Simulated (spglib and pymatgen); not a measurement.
```cif
data_Eu16O56Ti16
_chemical_formula_sum 'Eu16 Ti16 O56'
_space_group_name_H-M_alt 'Fd-3m :1'
_space_group_IT_number 227
_space_group_name_Hall 'F 4d 2 3 -1d'
_cell_length_a 10.22474
_cell_length_b 10.22474
_cell_length_c 10.22474
_cell_angle_alpha 90.000
_cell_angle_beta 90.000
_cell_angle_gamma 90.000
loop_
_atom_site_label
_atom_site_type_symbol
_atom_site_symmetry_multiplicity
_atom_site_Wyckoff_symbol
_atom_site_fract_x
_atom_site_fract_y
_atom_site_fract_z
_atom_site_occupancy
Eu1 Eu 16 d 0.62500 0.62500 0.62500 1
Ti1 Ti 16 c 0.12500 0.12500 0.12500 1
O1 O 48 f 0.00000 0.00000 0.20130 1
O2 O 8 b 0.50000 0.50000 0.50000 1
```

Question: How many optical modes are there at Γ, of which symmetry, and which show in IR and Raman spectra?

Answer: Point group m-3m, 22 atoms in the primitive cell, 66 modes. Γ = A1g + Eg + 2T1g + 4T2g + 3A2u + 3Eu + 8T1u + 4T2u. Acoustic: T1u. IR active: 7T1u. Raman active: A1g + Eg + 4T2g. Silent: 2T1g + 3A2u + 3Eu + 4T2u. (Labels as in phonopy's character tables, standard setting.)

Question: State what symmetry allows for the dielectric, piezoelectric and elastic tensors.

Answer: 
```
Item                                                                                    Value
------------------------  -------------------------------------------------------------------
Point group                                                                              m-3m
Centre of inversion                                                                       yes
Chiral (Sohncke) group                                                                     no
Spontaneous polarisation                                                            forbidden
Dielectric tensor                                       1 independent; non-zero ε11, ε22, ε33
Piezoelectric tensor                                                                 all zero
Elastic tensor            3 independent; non-zero C11, C12, C13, C22, C23, C33, C44, C55, C66
```

(Cartesian frame: a along x, b in the xy plane; Voigt indices.)

Structure: Materials Project mp-505801, relaxed with DFT. Analysis: spglib and pymatgen, 0.01 Å.
